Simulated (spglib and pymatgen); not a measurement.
**NdH₃(SeO₄)₃ in P6₃/m**

Space group P6₃/m (No. 176); a = b = 9.4791 Å, c = 6.2495 Å, α = β = 90.00°, γ = 120.00°

```json
[
 {"atom": "Nd", "site": "2c", "symmetry": "-6..", "x": "0.3333", "y": "0.6667", "z": "0.2500"},
 {"atom": "H", "site": "6h", "symmetry": "m..", "x": "0.1636", "y": "0.1087", "z": "0.2500"},
 {"atom": "Se", "site": "6h", "symmetry": "m..", "x": "0.3998", "y": "0.1061", "z": "0.2500"},
 {"atom": "O", "site": "6h", "symmetry": "m..", "x": "0.0393", "y": "0.4811", "z": "0.2500"},
 {"atom": "O", "site": "12i", "symmetry": "1", "x": "0.4543", "y": "0.2165", "z": "0.0338"},
 {"atom": "O", "site": "6h", "symmetry": "m..", "x": "0.1850", "y": "0.0174", "z": "0.2500"}
]
```

### Question
List all atoms of the conventional cell.

### Answer
38 atoms, in fractional coordinates:

| atom | x | y | z |
|---|---|---|---|
| Nd | 0.3333 | 0.6667 | 0.2500 |
| Nd | 0.6667 | 0.3333 | 0.7500 |
| H | 0.0549 | 0.1636 | 0.7500 |
| H | 0.1087 | 0.9451 | 0.7500 |
| H | 0.1636 | 0.1087 | 0.2500 |
| H | 0.8364 | 0.8913 | 0.7500 |
| H | 0.8913 | 0.0549 | 0.2500 |
| H | 0.9451 | 0.8364 | 0.2500 |
| Se | 0.1061 | 0.7063 | 0.7500 |
| Se | 0.2937 | 0.3998 | 0.7500 |
| Se | 0.3998 | 0.1061 | 0.2500 |
| Se | 0.6002 | 0.8939 | 0.7500 |
| Se | 0.7063 | 0.6002 | 0.2500 |
| Se | 0.8939 | 0.2937 | 0.2500 |
| O | 0.0393 | 0.4811 | 0.2500 |
| O | 0.4418 | 0.9607 | 0.2500 |
| O | 0.4811 | 0.4418 | 0.7500 |
| O | 0.5189 | 0.5582 | 0.2500 |
| O | 0.5582 | 0.0393 | 0.7500 |
| O | 0.9607 | 0.5189 | 0.7500 |
| O | 0.2165 | 0.7622 | 0.5338 |
| O | 0.2165 | 0.7622 | 0.9662 |
| O | 0.2378 | 0.4543 | 0.5338 |
| O | 0.2378 | 0.4543 | 0.9662 |
| O | 0.4543 | 0.2165 | 0.0338 |
| O | 0.4543 | 0.2165 | 0.4662 |
| O | 0.5457 | 0.7835 | 0.5338 |
| O | 0.5457 | 0.7835 | 0.9662 |
| O | 0.7622 | 0.5457 | 0.0338 |
| O | 0.7622 | 0.5457 | 0.4662 |
| O | 0.7835 | 0.2378 | 0.0338 |
| O | 0.7835 | 0.2378 | 0.4662 |
| O | 0.0174 | 0.8324 | 0.7500 |
| O | 0.1676 | 0.1850 | 0.7500 |
| O | 0.1850 | 0.0174 | 0.2500 |
| O | 0.8150 | 0.9826 | 0.7500 |
| O | 0.8324 | 0.8150 | 0.2500 |
| O | 0.9826 | 0.1676 | 0.2500 |

Structure: Materials Project mp-1202675, relaxed with DFT. By spglib and pymatgen, symprec 0.01 Å.
